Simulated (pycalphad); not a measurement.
An equivalent pycalphad script:

```python
from pycalphad import Database, equilibrium, calculate, variables as v
import numpy as np
db = Database('COST507.tdb')
comps = ['TI', 'TA', 'VA']
phases = ['BCC_A2', 'HCP_A3', 'LIQUID']
eq = equilibrium(db, comps, phases, {v.X('TA'): 0.0572, v.T: np.arange(2850, 499, -50), v.P: 101325, v.N: 1}, output=['HM', 'SM'])
```

CALPHAD calculation (pycalphad, COST 507 light-alloy database (1999)), 1 atm. The database dates from 1999; later assessments differ in places, in temperatures and in the compounds included. Phase fractions are per mole of atoms. Kinetics are ignored, which matters at the lower temperatures.

Results at three of the temperatures:

```
T = 2750.00 K, P = 101325 Pa, N = 1 mol of atoms
G = -211169 J/mol, H = 107885 J/mol, S = 116.02 J/(mol K)  (SER reference)
chemical potentials (J/mol): Ti -207755, Ta -267436
phase             fraction      x(Ti)      x(Ta)
LIQUID              1.0000     0.9428     0.0572
```

```
T = 1850.00 K, P = 101325 Pa, N = 1 mol of atoms
G = -115475 J/mol, H = 52696 J/mol, S = 90.90 J/(mol K)  (SER reference)
chemical potentials (J/mol): Ti -112950, Ta -157079
phase             fraction      x(Ti)      x(Ta)
BCC_A2              1.0000     0.9428     0.0572
```

```
T = 1600.00 K, P = 101325 Pa, N = 1 mol of atoms
G = -93367 J/mol, H = 44101 J/mol, S = 85.92 J/(mol K)  (SER reference)
chemical potentials (J/mol): Ti -91215, Ta -128829
phase             fraction      x(Ti)      x(Ta)
BCC_A2              1.0000     0.9428     0.0572
```

Changes of the phase set, refined by bisection:

| T (K) | phases above | phases below |
|---|---|---|
| 2012.5 | liquid | bcc + liquid |
| 1986.6 | bcc + liquid | bcc |
| 1074.2 | bcc | bcc + hcp |

BCC_A2 is bcc.
